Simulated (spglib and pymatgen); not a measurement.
Space group Cc (No. 9); a = 5.3551 Å, b = 5.3601 Å, c = 7.3578 Å, α = 90.00°, β = 101.89°, γ = 90.00°

```csv
atom,site,symmetry,x,y,z
Nd,4a,1,0.0033,0.0732,0.4510
Co,4a,1,0.4461,0.0710,0.2576
C,4a,1,0.0206,0.4243,0.0255
C,4a,1,0.1741,0.3195,0.1789
```

Expand the sites to the full conventional cell.

16 atoms, in fractional coordinates:

| atom | x | y | z |
|---|---|---|---|
| Nd | 0.0033 | 0.0732 | 0.4510 |
| Nd | 0.0033 | 0.9268 | 0.9510 |
| Nd | 0.5033 | 0.4268 | 0.9510 |
| Nd | 0.5033 | 0.5732 | 0.4510 |
| Co | 0.4461 | 0.0710 | 0.2576 |
| Co | 0.4461 | 0.9290 | 0.7576 |
| Co | 0.9461 | 0.4290 | 0.7576 |
| Co | 0.9461 | 0.5710 | 0.2576 |
| C | 0.0206 | 0.4243 | 0.0255 |
| C | 0.0206 | 0.5757 | 0.5255 |
| C | 0.5206 | 0.0757 | 0.5255 |
| C | 0.5206 | 0.9243 | 0.0255 |
| C | 0.1741 | 0.3195 | 0.1789 |
| C | 0.1741 | 0.6805 | 0.6789 |
| C | 0.6741 | 0.1805 | 0.6789 |
| C | 0.6741 | 0.8195 | 0.1789 |

Coordinates from mp-8761 of the Materials Project (computed, not measured). By spglib and pymatgen, symprec 0.01 Å.
